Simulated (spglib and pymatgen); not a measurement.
Ce₇C₃I₁₀: triclinic, a = 9.7335 Å, b = 11.7141 Å, c = 13.8918 Å, α = 79.58°, β = 71.27°, γ = 66.17°.

**Question.** Give the spacings of the planes (0 -1 1) and (120) and the angle between them.

**Answer.** d(0 -1 1) = 8.064 Å, d(120) = 5.557 Å, angle between normals 138.5°; both lie in the zone [-2 1 1].

**Question.** Give the spacings of the planes (233) and (2 -2 3) and the angle between them.

**Answer.** d(233) = 3.166 Å, d(2 -2 3) = 2.584 Å, angle between normals 82.7°; both lie in the zone [3 0 -2].

**Question.** Give the spacings of the planes (-2 3 1) and (120) and the angle between them.

**Answer.** d(-2 3 1) = 2.264 Å, d(120) = 5.557 Å, angle between normals 71.0°; both lie in the zone [-2 1 -7].

Coordinates from mp-568922 of the Materials Project (computed, not measured). By spglib and pymatgen, symprec 0.01 Å.
